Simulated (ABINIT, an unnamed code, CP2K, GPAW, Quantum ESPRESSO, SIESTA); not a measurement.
FeSi2 (P1, 3 atoms in the cell) computed with different codes at matched settings

Self-consistent single point, at a second geometry (lattice scaled by 0.98). First geometry:

```
FeSi2
1.0
    2.67941     0.00000     0.00000
    0.00000     2.67941     0.00000
    0.00000     0.00000     5.10487
Fe Si
1 2
Direct
  0.00605   0.00797   0.01513
  0.51696   0.53068   0.71494
  0.47700   0.46136   0.26993
```

Shared settings, as the unnamed code writes them: kpoints.mp_grid.grid = 9 9 5; scf.occupations.method = gaussian; scf.occupations.width = 0.1 eV. Potentials and cutoffs stand in the table.

| code | model | ΔF from the first geometry (meV/atom) | pressure (GPa) | largest force (eV/Å) | cutoff |
|---|---|---|---|---|---|
| unnamed code | LDA (PW92), PAW files made with PBE | 12.7 | 9.87 | 2.106 | default |
| Quantum ESPRESSO | LDA (PZ), GBRV 1.5 ultrasoft (LDA) pseudopotentials | 13.0 | 9.91 | 2.117 | 50 Ry |
| CP2K | LDA (Pade form), GPW, DZVP-MOLOPT-SR-GTH basis, GTH-PADE potentials (GTH_POTENTIALS) | 12.2 | 9.73 | 2.137 | grid 600 Ry |
| GPAW | LDA (Perdew-Wang 92), GPAW PAW datasets LDA (gpaw-data 1.0.1) | 19.6 | 11.46 | 2.175 | 800 eV |
| ABINIT | LDA (PW92), norm-conserving pseudopotentials (PseudoDojo nc-sr-04 LDA standard) | 10.0 | 9.17 | 2.084 | 90 Ry |
| SIESTA | LDA PW92, numerical atomic orbitals DZP, PseudoDojo LDA standard norm-conserving potentials (rewritten from UPF to PSML) | 6.9 | 8.55 | 2.160 | grid 300 Ry |

Size of the force on each atom (eV/Å): Sizes of forces hide their directions.

```
code                Fe1    Si2    Si3
----------------  -----  -----  -----
unnamed           2.106  1.590  1.160
Quantum ESPRESSO  2.117  1.583  1.169
CP2K              2.137  1.486  1.225
GPAW              2.175  1.532  1.239
ABINIT            2.084  1.573  1.153
SIESTA            2.160  1.597  1.194
```

On the unnamed code's run: spin polarisation is off.

The spread over the programs that give each value: ΔF from the first geometry within 12.7 meV/atom; pressure within 2.91 GPa; largest force within 0.091 eV/Å.

CP2K and SIESTA use small atom-centred bases, whose incompleteness enters pressures, forces and empty levels differently from a plane-wave cutoff. The unnamed code's pressure is given at a fixed set of plane waves, as the other plane-wave codes print theirs; with its correction for the finite basis it is 9.93 GPa. The same LDA comes in different parametrisations, which differ slightly. In the pressure, GPAW (by 1.57) and SIESTA (by 1.34) lie more than 1 GPa from the median of the plane-wave programs. In the force vectors, CP2K (by 0.126) and GPAW (by 0.121) lie more than 0.08 eV/Å from the median of the plane-wave programs.

The starting cell comes from a database of computed structures (which also holds hypothetical and non-ambient phases and stackings), without a prior relaxation at this level. Its atoms were displaced at random from the sites of space group no. 123. For this run, on top of that: lattice scaled by 0.98.

Left out of this page: Elk (not drawn, or without a comparable value).

Keys are those of the unnamed code.
